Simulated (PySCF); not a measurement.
Gas-phase reaction: InCl₃.NH₃ + InH₂Cl + 3 InCl₂ → 5 InHCl₂ + N

Energies from PySCF, thermal terms from the rigid-rotor harmonic-oscillator model, ideal gas at 1 bar. † marks an energy on the PBE0/def2-TZVP geometry and frequencies; other levels use their own. MP2 freezes the core. Open shells (unrestricted): InCl₂ (multiplicity 2), N (multiplicity 4); the rest are closed-shell singlets. In: scalar-relativistic def2 core potential, no spin-orbit coupling. Adducts (InCl₃.NH₃) have no counterpoise correction, and HF, PBE, BLYP, B3LYP and PBE0 lack dispersion. InCl₃.NH₃, InH₂Cl, InCl₂, InHCl₂: computed as isolated molecules; such fragments, hydroxides, amides, oligomers or adducts are transient or little studied in the gas. MP2 isn't extrapolated to the basis-set limit; its ΔH°(298 K) is 401.7 kJ in def2-SVP and 413.4 kJ in def2-TZVPP. The harmonic model lacks anharmonicity and excited electronic states, which grow with temperature; levels with a mode under 35 cm⁻¹ are left out. Soft modes under 120 cm⁻¹ make the harmonic entropy rough for InCl₃.NH₃, InCl₂, InHCl₂.

```tsv
level	ΔE electronic, kJ	ΔH°(298 K), kJ	ΔS°(298 K), J/K	ΔG°(1000 K), kJ
HF/def2-TZVP†	279	231	94	129
MP2/def2-SVP†	450	402	94	300
PBE/def2-SVP	562	514	93	414
PBE0/def2-QZVP†	497	448	94	347
PBE0/def2-SVP†	516	467	94	366
r2SCAN/def2-TZVP†	489	441	94	339
LDA/def2-TZVP†	586	538	94	436
ωB97M-V/def2-TZVP†	464	415	94	314
```
ΔH° is lowest at HF/def2-TZVP† and highest at LDA/def2-TZVP†. No reference value is set beside these.
